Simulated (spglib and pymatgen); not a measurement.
FeSnF6: a form to analyse

The cell below is in an arbitrary setting: basis, origin, orientation and order of atoms are not standard.

```
FeSnF6
1.0
   -9.59664    -2.04310    -0.70095
    0.36079     5.42836     0.69001
   -4.02285     3.30925    -2.13872
F Fe Sn
6 1 1
Direct
  0.20954   0.96019   0.77699
  0.72230   0.58425   0.25465
  0.83361   0.79727   0.52887
  0.31126   0.54915   0.07673
  0.42256   0.76217   0.35095
  0.93532   0.38623   0.82861
  0.57243   0.17321   0.30280
  0.07243   0.17321   0.80280
```

Determine the space group and list the independent atoms.

Trigonal, point group -3, Pearson symbol hR8; the primitive cell holds 8 atoms. Sites, in one of the equivalent choices of origin:

Space group R-3, hexagonal axes (No. 148); a = b = 5.4839 Å, c = 13.9699 Å, α = β = 90.00°, γ = 120.00°

```
atom  site  symmetry       x       y       z
----  ----  --------  ------  ------  ------
Fe      3b       -3.  0.0000  0.0000  0.5000
Sn      3a       -3.  0.0000  0.0000  0.0000
F      18f         1  0.0543  0.3216  0.0828
```

Coordinates from mp-19883 of the Materials Project (computed, not measured). By spglib and pymatgen, symprec 0.01 Å.
